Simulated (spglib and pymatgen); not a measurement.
Space group C2/m (No. 12); a = 13.1241 Å, b = 3.4286 Å, c = 5.8942 Å, α = γ = 90.00°, β = 115.77°

| atom | site | symmetry | x | y | z |
|---|---|---|---|---|---|
| Li | 4i | m | 0.2084 | 0.5000 | 0.2358 |
| Cr | 2c | 2/m | 0.5000 | 0.5000 | 0.5000 |
| S | 4i | m | 0.3654 | 0.0000 | 0.4390 |
| S | 4i | m | 0.4368 | 0.5000 | 0.0544 |

Problem. Which reflections appear in the electron diffraction pattern down [110]?

Solution. one of each Friedel pair, out to 0.78 1/Å (kinematic intensities, thin crystal, no double diffraction; above 0.5 % of the strongest):

| hkl | g (1/Å) | d (Å) | I (%) |
|---|---|---|---|
| 001 | 0.188 | 5.308 | 20 |
| 1 -1 0 | 0.304 | 3.293 | 24 |
| 1 -1 -1 | 0.337 | 2.964 | 21 |
| 1 -1 1 | 0.376 | 2.658 | 31 |
| 002 | 0.377 | 2.654 | 100 |
| 1 -1 2 | 0.512 | 1.954 | 48 |
| 003 | 0.565 | 1.769 | 4.3 |
| 2 -2 0 | 0.607 | 1.646 | 12 |
| 1 -1 -3 | 0.608 | 1.644 | 4.7 |
| 2 -2 -1 | 0.614 | 1.629 | 1.7 |
| 2 -2 1 | 0.657 | 1.521 | 3.0 |
| 1 -1 3 | 0.673 | 1.485 | 1.7 |
| 2 -2 -2 | 0.675 | 1.482 | 19 |
| 2 -2 2 | 0.753 | 1.329 | 6.8 |
| 004 | 0.754 | 1.327 | 7.5 |
| 2 -2 -3 | 0.778 | 1.285 | 18 |

Structure: Materials Project mp-753833, relaxed with DFT. By spglib and pymatgen, symprec 0.01 Å.
